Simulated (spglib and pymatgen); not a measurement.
## Sc(FeGe)6: one structure

Sc(FeGe)$_{6}$: hexagonal, a = 5.0531 Å, b = 5.0531 Å, c = 8.1376 Å, α = 90.00°, β = 90.00°, γ = 120.00°.

Compute d for (-1 1 3) and (1 -2 3) and their interplanar angle.

d(-1 1 3) = 2.306 Å, d(1 -2 3) = 1.849 Å, angle between normals 75.8°; both lie in the zone [961].

Give the spacings of the planes (312) and (2 -1 1) and the angle between them.

d(312) = 1.163 Å, d(2 -1 1) = 2.413 Å, angle between normals 41.9°; both lie in the zone [3 1 -5].

Compute d for (203) and (012) and their interplanar angle.

d(203) = 1.703 Å, d(012) = 2.980 Å, angle between normals 43.5°; both lie in the zone [-3 -4 2].

The structure is the DFT-relaxed one (GGA, GGA+U or r2SCAN) of Materials Project entry mp-19739. (spglib and pymatgen; tolerance 0.01 Å.)
